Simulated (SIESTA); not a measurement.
## Sensitivity of a calculation on Cs2Pt (P6_3/mmc, 6 atoms in the cell) to its settings

```xyz
6
Lattice="5.8071 0.0000 0.0000 -2.9036 5.0291 0.0000 0.0000 0.0000 7.8973" Properties=species:S:1:pos:R:3 pbc="T T T"
Cs     2.9036     1.6764     1.9743
Cs     0.0000     3.3528     5.9230
Cs     0.0000     0.0000     0.0000
Cs     0.0000     0.0000     3.9486
Pt     2.9036     1.6764     5.9230
Pt     0.0000     3.3528     1.9743
```

Base run A: GGA PBEsol, numerical atomic orbitals DZP, PseudoDojo PBEsol standard norm-conserving potentials (rewritten from UPF to PSML) (SIESTA), self-consistent single point.

Its settings: XC.functional = GGA; XC.authors = PBEsol; potentials = PseudoDojo PBEsol standard; PAO.BasisSize = DZP; PAO.EnergyShift = 0.005 Ry; MeshCutoff = 400 Ry; kgrid.MonkhorstPack = 5 5 3; OccupationFunction = FD; ElectronicTemperature = 10 K; MaxSCFIterations = 150; SCF.Mixer.Method = Pulay; SCF.Mixer.Weight = 0.2; SCF.Mixer.History = 6; SCF.DM.Tolerance = 1.0E-05.

The starting cell comes from a database of computed structures (which also holds hypothetical and non-ambient phases and stackings), without a prior relaxation at this level. Spin-orbit coupling is off. Values carry the incompleteness of an atom-centred basis. The basis of the alkali or alkaline-earth atoms may lack their empty d shell, which can raise the gap.

ΔF is the free energy per atom less that of run A. A dash stands where there is no value to compare (another energy zero or no entropy term, no result, no spin, no clean gap, or a mesh too coarse for one). Total energies depend on the potentials, the functional and any Hubbard or dispersion term, so they are compared only between runs that share all of them.

Run A gave: pressure (GPa) 2.04; gap on the mesh (eV) 1.215; k-points 38; basis size 74.

Runs:
- B: MeshCutoff: 400 Ry → 520 Ry
- C: SCF.DM.Tolerance: 1.0E-05 → default; SCF.DM.Converge: default → false; SCF.H.Converge: default → false; SCF.FreeE.Converge: default → true; SCF.FreeE.Tolerance: default → 1.0E-12 eV
- D: lattice scaled by 0.985; MeshCutoff: 400 Ry → 240 Ry
- E: kgrid.MonkhorstPack: 5 5 3 → 2 2 2
- F: PAO.BasisSize: DZP → SZP
- G: MaxSCFIterations: 150 → 300; SCF.Mixer.Method: Pulay → Broyden; SCF.Mixer.Weight: 0.2 → 0.1; SCF.Mix: default → Hamiltonian
- H: SCF.DM.Tolerance: 1.0E-05 → 1.0E-06

Q: What does run F change against A?

A: The pressure goes from 2.04 to 6.80 GPa and the gap on the mesh goes from 1.215 to 0.552 eV.

Q: What does run E change against A?

A: The free energy goes up by 9.0 meV/atom, the pressure moves little (2.04 to 2.07 GPa) and the gap on the mesh goes from 1.215 to 1.177 eV.

```json
[
 {"run": "A", "ΔF (meV/atom)": "0.00", "pressure (GPa)": "2.04", "gap on the mesh (eV)": "1.215", "k-points": "38", "basis size": "74"},
 {"run": "B", "ΔF (meV/atom)": "0.07", "pressure (GPa)": "2.04", "gap on the mesh (eV)": "1.215", "k-points": "38", "basis size": "74"},
 {"run": "C", "ΔF (meV/atom)": "0.00", "pressure (GPa)": "2.04", "gap on the mesh (eV)": "1.215", "k-points": "38", "basis size": "74"},
 {"run": "D", "ΔF (meV/atom)": "26.2", "pressure (GPa)": "2.96", "gap on the mesh (eV)": "1.342", "k-points": "38", "basis size": "74"},
 {"run": "E", "ΔF (meV/atom)": "9.0", "pressure (GPa)": "2.07", "gap on the mesh (eV)": "1.177", "k-points": "8", "basis size": "74"},
 {"run": "F", "ΔF (meV/atom)": "–", "pressure (GPa)": "6.80", "gap on the mesh (eV)": "0.552", "k-points": "38", "basis size": "58"},
 {"run": "G", "ΔF (meV/atom)": "0.00", "pressure (GPa)": "2.04", "gap on the mesh (eV)": "1.215", "k-points": "38", "basis size": "74"},
 {"run": "H", "ΔF (meV/atom)": "0.00", "pressure (GPa)": "2.04", "gap on the mesh (eV)": "1.215", "k-points": "38", "basis size": "74"}
]
```
